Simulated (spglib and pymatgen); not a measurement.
An unreduced description of a crystal follows.

```
CELL_PARAMETERS angstrom
      0.00000     4.25989    10.64273
      7.94516     4.25989    10.64273
     -7.94516     4.25989     0.00000
ATOMIC_POSITIONS crystal
  H  0.88056 0.17563 0.49019
  H  0.25828 0.29791 0.49019
  H  0.32060 0.51675 0.20903
  H  0.94288 0.39447 0.20903
  I  0.25592 0.86991 0.92055
  I  0.94524 0.82247 0.77867
  I  0.03968 0.22803 0.77867
  I  0.16148 0.46435 0.92055
  O  0.80385 0.17796 0.56457
  O  0.39731 0.51442 0.13465
  O  0.16369 0.24804 0.13465
  O  0.03747 0.44434 0.56457
  Pb 0.37055 0.99531 0.18052
  Pb 0.83061 0.69707 0.51870
  Pb 0.00697 0.85889 0.18052
  Pb 0.19419 0.83349 0.51870
```

### Question
Reduce this cell to its standard setting and name the space group.

### Answer
Orthorhombic, point group mmm, Pearson symbol oP16; the primitive cell holds 16 atoms. Sites, in one of the equivalent choices of origin:

Space group Pnma (No. 62); a = 7.945 Å, b = 4.260 Å, c = 10.643 Å, α = β = γ = 90.00°

```json
[
 {"atom": "H", "site": "4c", "symmetry": ".m.", "x": "0.1889", "y": "0.7500", "z": "0.1094"},
 {"atom": "Pb", "site": "4c", "symmetry": ".m.", "x": "0.1818", "y": "0.2500", "z": "0.9191"},
 {"atom": "I", "site": "4c", "symmetry": ".m.", "x": "0.4528", "y": "0.2500", "z": "0.1791"},
 {"atom": "O", "site": "4c", "symmetry": ".m.", "x": "0.1168", "y": "0.7500", "z": "0.0350"}
]
```

Coordinates from mp-697084 of the Materials Project (computed, not measured). Analysis: spglib and pymatgen, 0.01 Å.
